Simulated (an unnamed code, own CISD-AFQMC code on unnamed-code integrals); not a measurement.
ClFSi, SMILES `F[Si]Cl` (lower singlet) (charge 0, multiplicity 1). This singlet lies 2.72 eV below the relaxed triplet at the level composite: frozen-core CCSD(T) with HF/cc-pV5Z and the correlation energy extrapolated as X^-3 from cc-pVQZ and cc-pV5Z, plus CCSDT(Q) minus CCSD(T) in cc-pVDZ // PBE0-D3(BJ)/def2-TZVP (unnamed code).

Cartesian coordinates (Å):
SMILES: F[Si]Cl
```xyz
3

F     -1.3073    -0.4323     0.0000
Si    -0.2338     0.7581     0.0000
Cl     1.5410    -0.3258     0.0000
```
Charge 0, spin multiplicity 1.

Frozen-core energies in cc-pVDZ from the unnamed code at a geometry from PBE0-D3(BJ)/def2-TZVP; the HF reference has <S^2> = 0.00 and the T1 diagnostic is 0.015.

```
level                                                                             energy (Ha)  difference from CCSDTQ (mHa)
--------------------------------------------------------------------------------  -----------  ----------------------------
HF                                                                                 -847.94981                        432.21
MP2                                                                                -848.34770                         34.33
CCSD                                                                               -848.37097                         11.06
CCSD(T)                                                                            -848.38032                          1.71
CCSDT                                                                              -848.38104                          0.98
CCSDT(Q)                                                                           -848.38208                         -0.06
phaseless AFQMC, CISD trial (own CISD-AFQMC code on the unnamed code integrals; ±0.32 mHa)   -848.38189                          0.13
CCSDTQ                                                                             -848.38202                          0.00
```
